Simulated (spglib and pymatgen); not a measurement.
The cell below is in an arbitrary setting: basis, origin, orientation and order of atoms are not standard.

```yaml
crystal:
  lattice:
    - [-11.04816, 0.00000, 0.00000]
    - [-5.52408, 5.52408, 0.00000]
    - [0.00000, 5.52408, -5.52408]
  atoms:
    - { symbol: Ni, position: [0.83912, 0.34020, 0.93918] }
    - { symbol: Ni, position: [0.17088, 0.67668, 0.60270] }
    - { symbol: Ni, position: [0.17560, 0.00372, 0.93918] }
    - { symbol: Ni, position: [0.05571, 0.34020, 0.03588] }
    - { symbol: Ni, position: [0.83912, 0.67668, 0.60270] }
    - { symbol: Ni, position: [0.82065, 0.81032, 0.03588] }
    - { symbol: Ni, position: [0.50736, 0.34020, 0.60270] }
    - { symbol: Ni, position: [0.05571, 0.81032, 0.03588] }
    - { symbol: Ni, position: [0.52583, 0.87008, 0.50600] }
    - { symbol: Ni, position: [0.29077, 0.34020, 0.50600] }
    - { symbol: Ni, position: [0.50736, 0.00372, 0.93918] }
    - { symbol: Ni, position: [0.29077, 0.87008, 0.50600] }
    - { symbol: Ni, position: [0.83912, 0.34020, 0.60270] }
    - { symbol: Ni, position: [0.50736, 0.34020, 0.93918] }
    - { symbol: Ni, position: [0.05571, 0.34020, 0.50600] }
    - { symbol: Ni, position: [0.29077, 0.34020, 0.03588] }
    - { symbol: Si, position: [0.67324, 0.84020, 0.77094] }
    - { symbol: Si, position: [0.17324, 0.84020, 0.27094] }
    - { symbol: Si, position: [0.17324, 0.34020, 0.77094] }
    - { symbol: Si, position: [0.17324, 0.34020, 0.27094] }
    - { symbol: Si, position: [0.67324, 0.34020, 0.77094] }
    - { symbol: Si, position: [0.17324, 0.84020, 0.77094] }
    - { symbol: Si, position: [0.67324, 0.84020, 0.27094] }
    - { symbol: V, position: [0.86402, 0.34020, 0.27094] }
    - { symbol: V, position: [0.48246, 0.72176, 0.88938] }
    - { symbol: V, position: [0.48246, 0.72176, 0.27094] }
    - { symbol: V, position: [0.86402, 0.95864, 0.27094] }
    - { symbol: V, position: [0.86402, 0.95864, 0.65250] }
    - { symbol: V, position: [0.48246, 0.34020, 0.27094] }
```

### Question
Find the space group, the conventional cell and the occupied Wyckoff positions.

### Answer
Cubic, point group m-3m, Pearson symbol cF116; the primitive cell holds 29 atoms. Sites, in one of the equivalent choices of origin:

Space group Fm-3m (No. 225); a = b = c = 11.0482 Å, α = β = γ = 90.00°

```tsv
atom	site	symmetry	x	y	z
V	24e	4m.m	0.0000	0.0000	0.1908
Si	24d	m.mm	0.0000	0.2500	0.2500
Si	4b	m-3m	0.5000	0.5000	0.5000
Ni	32f	.3m	0.1659	0.1659	0.1659
Ni	32f	.3m	0.3825	0.3825	0.3825
```

Coordinates from mp-636953 of the Materials Project (computed, not measured). By spglib and pymatgen, symprec 0.01 Å.
